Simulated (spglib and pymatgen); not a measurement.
Space group Pnma (No. 62); a = 6.8435 Å, b = 4.2648 Å, c = 7.4936 Å, α = β = γ = 90.00°

```tsv
atom	site	symmetry	x	y	z
Er	4c	.m.	0.0024	0.2500	0.8042
Ge	4c	.m.	0.2878	0.2500	0.1069
Rh	4c	.m.	0.1549	0.2500	0.4340
```

The cell is strained by +3 % along [111]; perpendicular directions and fractional coordinates are kept.

Give the symmetry of the changed crystal and its independent sites.

Triclinic, point group -1 (order 2, from 8), Pearson symbol aP12. Sites in one of the equivalent settings:

Space group P-1 (No. 2); a = 4.2842 Å, b = 6.9236 Å, c = 7.5986 Å, α = 88.56°, β = 89.10°, γ = 89.17°

```json
[
 {"atom": "Er", "site": "2i", "symmetry": "1", "x": "0.2500", "y": "0.5024", "z": "0.6958"},
 {"atom": "Er", "site": "2i", "symmetry": "1", "x": "0.2500", "y": "0.0024", "z": "0.8041"},
 {"atom": "Ge", "site": "2i", "symmetry": "1", "x": "0.2500", "y": "0.2878", "z": "0.1069"},
 {"atom": "Ge", "site": "2i", "symmetry": "1", "x": "0.2500", "y": "0.7878", "z": "0.3931"},
 {"atom": "Rh", "site": "2i", "symmetry": "1", "x": "0.2500", "y": "0.1548", "z": "0.4340"},
 {"atom": "Rh", "site": "2i", "symmetry": "1", "x": "0.2500", "y": "0.6549", "z": "0.0660"}
]
```

Structure: Materials Project mp-20043, relaxed with DFT. Analysis: spglib and pymatgen, 0.01 Å.
